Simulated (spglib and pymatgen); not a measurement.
An unreduced description of a crystal follows.

```yaml
crystal:
  lattice:
    - [0.00000, -7.17505, 0.00000]
    - [3.58752, 3.58752, 0.00000]
    - [-3.58752, 0.00000, 3.58752]
  atoms:
    - { symbol: Cu, position: [0.03236, 0.96897, 0.90392] }
    - { symbol: Cu, position: [0.53112, 0.96649, 0.40268] }
    - { symbol: Cu, position: [0.53112, 0.46773, 0.90392] }
    - { symbol: Cu, position: [0.53112, 0.46773, 0.40268] }
    - { symbol: In, position: [0.15643, 0.46773, 0.65330] }
    - { symbol: Yb, position: [0.90643, 0.46773, 0.15330] }
```

Task: Determine the space group and list the independent atoms.

Result: Cubic, point group -43m, Pearson symbol cF24; the primitive cell holds 6 atoms. Sites, in one of the equivalent choices of origin:

Space group F-43m (No. 216); a = b = c = 7.175 Å, α = β = γ = 90.00°

```csv
atom,site,symmetry,x,y,z
Yb,4c,-43m,0.2500,0.2500,0.2500
In,4a,-43m,0.0000,0.0000,0.0000
Cu,16e,.3m,0.6253,0.6253,0.6253
```

Structure: Materials Project mp-569661, relaxed with DFT. (spglib and pymatgen; tolerance 0.01 Å.)
